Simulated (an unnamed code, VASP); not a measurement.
# SnGe3Te4 in two plane-wave programs

Aim: how closely do two programs agree when they are given the same cell, functional and k mesh? The two relaxations start from unlike cells of this crystal (the structure described is the unnamed code's start), so only their ends are compared.

Main program and level: unnamed code; plane waves, with VASP 6.6.1 beside it; PBEsol.

## 1. Starting point

The structure is orthorhombic, space group Cmmm (No. 65). The conventional cell has a = 8.591 Å, b = 12.150 Å, c = 4.296 Å, α = 90.00°, β = 90.00°, γ = 90.00°. Nearest to Te lie 5 Ge at 3.04 Å and 1 Sn at 3.04 Å. Te has 4 Ge at 3.04 Å and 2 Sn at 3.04 Å nearest. Nearest to Sn lie 6 Te at 3.04 Å. Ge has 6 Te at 3.04 Å nearest. Nearest to Ge lie 6 Te at 3.04 Å. Farther neighbours and most contacts between anions are not listed.

As a file:

```cif
data_structure
_symmetry_space_group_name_H-M 'P 1'
_symmetry_Int_Tables_number 1
_cell_length_a 8.5913
_cell_length_b 8.5913
_cell_length_c 8.5913
_cell_angle_alpha 60.000
_cell_angle_beta 60.000
_cell_angle_gamma 60.000
_cell_volume 448.40
loop_
_atom_site_label
_atom_site_type_symbol
_atom_site_fract_x
_atom_site_fract_y
_atom_site_fract_z
_atom_site_occupancy
Te1 Te 0.25000 0.25000 0.25000 1
Te2 Te 0.25000 0.25000 0.75000 1
Te3 Te 0.25000 0.75000 0.25000 1
Te4 Te 0.25000 0.75000 0.75000 1
Te5 Te 0.75000 0.25000 0.25000 1
Te6 Te 0.75000 0.25000 0.75000 1
Te7 Te 0.75000 0.75000 0.25000 1
Te8 Te 0.75000 0.75000 0.75000 1
Sn9 Sn 0.00000 0.00000 0.00000 1
Sn10 Sn 0.00000 0.00000 0.50000 1
Ge11 Ge 0.00000 0.50000 0.00000 1
Ge12 Ge 0.00000 0.50000 0.50000 1
Ge13 Ge 0.50000 0.00000 0.00000 1
Ge14 Ge 0.50000 0.00000 0.50000 1
Ge15 Ge 0.50000 0.50000 0.00000 1
Ge16 Ge 0.50000 0.50000 0.50000 1
```

## 2. VASP: relaxation of cell and atoms, PBEsol

The relaxed volume is the usual yardstick between codes: in a stiff, nearly cubic crystal its relative difference is about their pressure difference at one cell divided by the bulk modulus.

Lines of VASP's logs that name or quote its potential files are left out.

Input file INCAR:

```
SYSTEM = SnGe3Te4
PREC = Accurate
ENCUT = 500
EDIFF = 1E-07
NELM = 120
ISMEAR = -1
SIGMA = 0.02
LREAL = .FALSE.
ALGO = Normal
GGA = PS
NBANDS = 99
LORBIT = 11
LWAVE = .FALSE.
LCHARG = .FALSE.
ISIF = 3
IBRION = 2
NSW = 80
EDIFFG = -0.005
LASPH = .TRUE.
GGA_COMPAT = .FALSE.
NELMIN = 4
KPAR = 4
```

Input file POSCAR:

```
SnGe3Te4
1.0
   -0.0011554309      6.0057169148      6.0048341866
    6.0057169148     -0.0011554309      6.0048341866
    6.0045614839      6.0045614839      0.0000000000
Te Sn Ge
8 2 6
Direct
    0.2561169814      0.2561169814      0.2438830186
    0.2561169814      0.2561169814      0.7438830186
    0.2622655424      0.7377344576      0.2500000000
    0.2622655424      0.7377344576      0.7500000000
    0.7377344576      0.2622655424      0.2500000000
    0.7377344576      0.2622655424      0.7500000000
    0.7438830186      0.7438830186      0.2561169814
    0.7438830186      0.7438830186      0.7561169814
    0.0000000000      0.0000000000      0.0000000000
    0.0000000000      0.0000000000      0.5000000000
    0.0000000000      0.5000000000      0.0000000000
    0.0000000000      0.5000000000      0.5000000000
    0.5000000000      0.0000000000      0.0000000000
    0.5000000000      0.0000000000      0.5000000000
    0.5000000000      0.5000000000      0.0000000000
    0.5000000000      0.5000000000      0.5000000000
```

Input file KPOINTS:

```
Automatic mesh
0
Gamma
4 4 4
0 0 0
```

Potentials, in the order of the species: Te, Sn_d and Ge_d (PBE family, release 64).

Command:

```sh
$ mpirun -np 4 vasp_std
```

Numbers of over 12 decimals in the logs are rounded to 6 here.

The program printed:

```text
[banner, memory and clock lines left out]
running    4 mpi-ranks, on    1 nodes
 distrk:  each k-point on    1 cores,    4 groups
 distr:  one band on    1 cores,    1 groups

 POSCAR found type information on POSCAR TeSnGe
 POSCAR found :  3 types and      16 ions
|                                                                             |
|               ----> ADVICE to this user running VASP <----                  |
|                                                                             |
|     You enforced a specific xc type in the INCAR file but a different       |
|     [... a line on the potential file left out ...]
|     I HOPE YOU KNOW WHAT YOU ARE DOING!                                     |
|                                                                             |

 LDA part: xc-table for (Slater+PW92), standard interpolation
 POSCAR, INCAR and KPOINTS ok, starting setup
 FFT: planning ... GRIDC
 FFT: planning ... GRID_SOFT
 FFT: planning ... GRID
 WAVECAR not read
 entering main loop
       N       E                     dE             d eps       ncg     rms          rms(c)
DAV:   1     0.204764025467E+04    0.20476E+04   -0.64188E+04  4670   0.287E+03
DAV:   2     0.421564257979E+03   -0.16261E+04   -0.15445E+04  3564   0.965E+02
DAV:   3    -0.165326215052E+02   -0.43810E+03   -0.41375E+03  3930   0.252E+02
DAV:   4    -0.663508963595E+02   -0.49818E+02   -0.48184E+02  4296   0.891E+01
DAV:   5    -0.684179056283E+02   -0.20670E+01   -0.20502E+01  4144   0.194E+01    0.134E+01
DAV:   6    -0.683061485460E+02    0.11176E+00   -0.10150E+00  5301   0.414E+00    0.961E+00
DAV:   7    -0.683067512456E+02   -0.60270E-03   -0.30002E-01  4400   0.200E+00    0.737E-01
DAV:   8    -0.682960266538E+02    0.10725E-01   -0.49417E-02  4445   0.118E+00    0.512E-01
DAV:   9    -0.682963860201E+02   -0.35937E-03   -0.61968E-03  4512   0.228E-01    0.116E-01
DAV:  10    -0.682964364988E+02   -0.50479E-04   -0.20856E-04  5338   0.520E-02    0.501E-02
DAV:  11    -0.682964455620E+02   -0.90631E-05   -0.20328E-05  4272   0.206E-02    0.153E-02
DAV:  12    -0.682964429944E+02    0.25676E-05   -0.37041E-06  4432   0.113E-02    0.420E-03
DAV:  13    -0.682964426403E+02    0.35405E-06   -0.96811E-07  3400   0.347E-03    0.258E-03
DAV:  14    -0.682964426904E+02   -0.50048E-07   -0.90063E-08  2272   0.148E-03
   1 F= -.68296443E+02 E0= -.68295623E+02  d E =-.682964E+02
 curvature:   0.00 expect dE= 0.000E+00 dE for cont linesearch  0.000E+00
 trial: gam= 0.00000 g(F)=  0.239E-06 g(S)=  0.602E-04 ort = 0.000E+00 (trialstep = 0.100E+01)
 search vector abs. value=  0.604E-04
 bond charge predicted
       N       E                     dE             d eps       ncg     rms          rms(c)
DAV:   1    -0.682967981564E+02   -0.35552E-03   -0.67548E-03  4504   0.512E-01    0.117E-01
DAV:   2    -0.682965715948E+02    0.22656E-03   -0.57515E-04  4648   0.200E-01    0.602E-02
DAV:   3    -0.682964827491E+02    0.88846E-04   -0.13399E-04  4768   0.799E-02    0.174E-02
DAV:   4    -0.682964790843E+02    0.36648E-05   -0.29254E-05  4240   0.250E-02    0.946E-03
DAV:   5    -0.682964789983E+02    0.86056E-07   -0.18328E-06  4880   0.867E-03    0.350E-03
DAV:   6    -0.682964790978E+02   -0.99499E-07   -0.39693E-07  3104   0.388E-03
   2 F= -.68296479E+02 E0= -.68295661E+02  d E =-.364074E-04
 trial-energy change:   -0.000036  1 .order   -0.000038   -0.000060   -0.000016
 step:   1.6644(harm=  1.3696)  dis= 0.00006  next Energy=   -68.296484 (dE=-0.413E-04)
 reached required accuracy - stopping structural energy minimisation
```

From OUTCAR (step 2):

```text
ion  position               nearest neighbor table
   1  0.256  0.256  0.244-  15 2.93  12 3.00  13 3.00  14 3.00  11 3.00  10 3.08
   2  0.256  0.256  0.744-  16 2.93  12 3.00  13 3.00  14 3.00  11 3.00   9 3.08
   3  0.262  0.738  0.250-  15 2.93  16 2.93  12 3.00  13 3.00   9 3.08  10 3.08
   4  0.262  0.738  0.750-  15 2.93  16 2.93  11 3.00  14 3.00   9 3.08  10 3.08
   5  0.738  0.262  0.250-  15 2.93  16 2.93  11 3.00  14 3.00   9 3.08  10 3.08
   6  0.738  0.262  0.750-  15 2.93  16 2.93  12 3.00  13 3.00   9 3.08  10 3.08
   7  0.744  0.744  0.256-  16 2.93  12 3.00  13 3.00  14 3.00  11 3.00   9 3.08
   8  0.744  0.744  0.756-  15 2.93  12 3.00  13 3.00  14 3.00  11 3.00  10 3.08
   9  0.000  0.000  0.000-   2 3.08   7 3.08   4 3.08   5 3.08   6 3.08   3 3.08
  10  0.000  0.000  0.500-   1 3.08   8 3.08   4 3.08   5 3.08   6 3.08   3 3.08
  11  0.000  0.500  0.000-   1 3.00   2 3.00   7 3.00   8 3.00   4 3.00   5 3.00
  12  0.000  0.500  0.500-   1 3.00   2 3.00   7 3.00   8 3.00   3 3.00   6 3.00
  13  0.500  0.000  0.000-   1 3.00   2 3.00   7 3.00   8 3.00   3 3.00   6 3.00
  14  0.500  0.000  0.500-   1 3.00   2 3.00   7 3.00   8 3.00   4 3.00   5 3.00
  15  0.500  0.500  0.000-   1 2.93   8 2.93   4 2.93   5 2.93   6 2.93   3 2.93
  16  0.500  0.500  0.500-   2 2.93   7 2.93   4 2.93   5 2.93   6 2.93   3 2.93

  LATTYP: Found a body centered orthorhombic cell.
 ALAT       =     8.4917322866
 B/A-ratio  =     1.0003848511
 C/A-ratio  =     1.4142777902

 Subroutine GETGRP returns: Found  8 space group operations
 (whereof  8 operations were pure point group operations)

The static configuration has the point symmetry D_2h.

 Found     18 irreducible k-points:

   k-points           NKPTS =     18   k-points in BZ     NKDIM =     18   number of bands    NBANDS=     99

   dimension x,y,z NGX =    64 NGY =   64 NGZ =   64
   dimension x,y,z NGXF=   128 NGYF=  128 NGZF=  128

   ENCUT  =  500.0 eV  36.75 Ry    6.06 a.u.  15.48 15.48 15.48*2*pi/ulx,y,z

   NELECT =     160.0000    total number of electrons

 k-points in reciprocal lattice and weights: Automatic mesh
   0.00000000  0.00000000  0.00000000       0.016
   0.25000000  0.00000000  0.00000000       0.062
   0.50000000  0.00000000  0.00000000       0.031
   0.25000000  0.25000000  0.00000000       0.031
   0.50000000  0.25000000  0.00000000       0.062
  -0.25000000  0.25000000  0.00000000       0.031
   0.50000000  0.50000000  0.00000000       0.016
  -0.00000000 -0.00000000  0.25000000       0.062
   0.25000000  0.00000000  0.25000000       0.062
[...]
0.25000000  0.25000000  0.50000000       0.031
  -0.25000000  0.25000000  0.50000000       0.031

 average (electrostatic) potential at core
       1 -87.8452       2 -87.8452       3 -87.8634       4 -87.8634       5 -87.8634
       6 -87.8634       7 -87.8452       8 -87.8452       9-100.4240      10-100.4240
      11 -72.8149      12 -72.8149      13 -72.8149      14 -72.8149      15 -72.7181
      16 -72.7181

 E-fermi :   6.7422

 k-point     1 :       0.0000    0.0000    0.0000
  band No.  band energies     occupation
    ...
     78       6.3154      2.00000
     79       6.7243      1.42041
     80       6.7300      1.29482
     81       6.7566      0.65415
     82       6.7600      0.58141
     83       6.8237      0.03334
     84       6.8396      0.01523
     85       6.9129      0.00039
     86       6.9420      0.00009
     87       6.9489      0.00007
    ...

 k-point     2 :       0.2500    0.0000    0.0000
  band No.  band energies     occupation
    ...
     76       5.0299      2.00000
     77       5.1394      2.00000
     78       5.1874      2.00000
     79       5.3651      2.00000
     80       6.3018      2.00000
     81       7.2360      0.00000
     82       7.2436      0.00000
     83       7.4696      0.00000
     84       7.7270      0.00000
     85       7.8448      0.00000
    ...

 k-point     3 :       0.5000    0.0000    0.0000
  band No.  band energies     occupation
    ...
     76       4.7680      2.00000
     77       4.8302      2.00000
     78       4.8424      2.00000
     79       5.5420      2.00000
     80       6.0724      2.00000
     81       8.1176      0.00000
     82       8.1186      0.00000
     83       8.3053      0.00000
     84       8.3059      0.00000
     85       8.3815      0.00000
    ...

  Total        0.0203332      0.0203332      0.0196121     -0.0517157      0.0000000      0.0000000
  in kB        0.0752398      0.0752398      0.0725713     -0.1913656      0.0000000      0.0000000
  external PRESSURE =       0.0743503 kB  Pullay stress =       0.0000000 kB

  energy-cutoff  :      500.00
  volume of cell :      432.98
      direct lattice vectors                 reciprocal lattice vectors
    -0.002605353  6.004837009  6.003945074    -0.083230095  0.083230095  0.083278577
     6.004837009 -0.002605353  6.003945074     0.083230095 -0.083230095  0.083278577
     6.002231656  6.002231656  0.000000000     0.083302350  0.083302350 -0.083278577

 POSITION                                       TOTAL-FORCE (eV/Angst)
 -----------------------------------------------------------------------------------
      3.00112      3.00112      3.07545        -0.000000      0.000000      0.000272
      6.00223      6.00223      3.07545        -0.000000      0.000000      0.000272
      5.92982      3.07353      6.00395        -0.000627      0.000627      0.000000
      8.93093      6.07465      6.00395        -0.000627      0.000627      0.000000
      3.07353      5.92982      6.00395         0.000627     -0.000627      0.000000
      6.07465      8.93093      6.00395         0.000627     -0.000627      0.000000
      6.00223      6.00223      8.93244         0.000000      0.000000     -0.000272
      9.00335      9.00335      8.93244         0.000000      0.000000     -0.000272
      6.00484     -0.00261      6.00395        -0.000000      0.000000      0.000000
      9.00595      2.99851      6.00395        -0.000000      0.000000      0.000000
      3.00242     -0.00130      3.00197        -0.000000      0.000000      0.000000
      6.00353      2.99981      3.00197        -0.000000      0.000000      0.000000
      6.00353      2.99981      9.00592        -0.000000      0.000000      0.000000
      9.00465      6.00093      9.00592        -0.000000      0.000000      0.000000
      3.00112      3.00112      6.00395        -0.000000      0.000000      0.000000
      6.00223      6.00223      6.00395        -0.000000      0.000000      0.000000
 -----------------------------------------------------------------------------------
    total drift:                                0.000000      0.000000      0.000000

  FREE ENERGIE OF THE ION-ELECTRON SYSTEM (eV)
  ---------------------------------------------------
  free  energy   TOTEN  =       -68.2964790978 eV

  energy  without entropy=      -68.2948420316  energy(sigma->0) =      -68.29566056

 reached required accuracy - stopping structural energy minimisation

 total charge
# of ion       s       p       d       tot
------------------------------------------
    1        1.385   1.937   0.037   3.359
    2        1.385   1.937   0.037   3.359
    3        1.386   1.947   0.039   3.372
    4        1.386   1.947   0.039   3.372
    5        1.386   1.947   0.039   3.372
    6        1.386   1.947   0.039   3.372
    7        1.385   1.937   0.037   3.359
    8        1.385   1.937   0.037   3.359
    9        1.346   0.799   9.999  12.144
   10        1.346   0.799   9.999  12.144
   11        1.331   0.755  10.011  12.097
   12        1.331   0.755  10.011  12.097
   13        1.331   0.755  10.011  12.097
   14        1.331   0.755  10.011  12.097
   15        1.323   0.800  10.024  12.147
   16        1.323   0.800  10.024  12.147
--------------------------------------------------
tot         21.746  21.754  80.394 123.893

[... 3 further parts left out ...]
```

CONTCAR:

```
SnGe3Te4
   1.00000000000000
    -0.0026053526451138    6.0048370091170851    6.0039450742493763
     6.0048370091170851   -0.0026053526451138    6.0039450742493763
     6.0022316564719711    6.0022316564719711    0.0000000000000000
  Te              Sn              Ge
     8     2     6
Direct
     0.2561187659790993    0.2561187659790993    0.2438812340209008
     0.2561187659790993    0.2561187659790993    0.7438812340209008
     0.2622713337669402    0.7377286662330598    0.2500000000000000
     0.2622713337669402    0.7377286662330598    0.7500000000000000
     0.7377286662330598    0.2622713337669402    0.2500000000000000
     0.7377286662330598    0.2622713337669402    0.7500000000000000
     0.7438812340209008    0.7438812340209008    0.2561187659790993
     0.7438812340209008    0.7438812340209008    0.7561187659790992
     0.0000000000000000    1.0000000000000000    0.0000000000000000
     0.0000000000000000    1.0000000000000000    0.5000000000000000
     0.0000000000000000    0.5000000000000000    0.0000000000000000
     0.0000000000000000    0.5000000000000000    0.5000000000000000
     0.5000000000000000    1.0000000000000000    0.0000000000000000
     0.5000000000000000    1.0000000000000000    0.5000000000000000
     0.5000000000000000    0.5000000000000000    0.0000000000000000
     0.5000000000000000    0.5000000000000000    0.5000000000000000
```

The gap is under twice the smearing width, so the edge states are partly filled and the run can't tell a small gap from a semimetal. The run keeps the 8 symmetry operations of its start, so it cannot find a distortion of lower symmetry.

(Continued in part 2 of 2.)

[Lines on the potential files, build, host, timing and source positions are cut from VASP's logs without a mark.]

[Logs are printed without paths, hosts, clocks, repeated set-up lines and the standing remarks that a program may print on its own settings, such as how far it seeks lower states.]

[Hosts, paths, dates, database ids (printed as entryN), source tags and the programs' standing remarks are cut or masked in the printed files.]

[VASP runs that did not converge can be left out without a line of their own.]
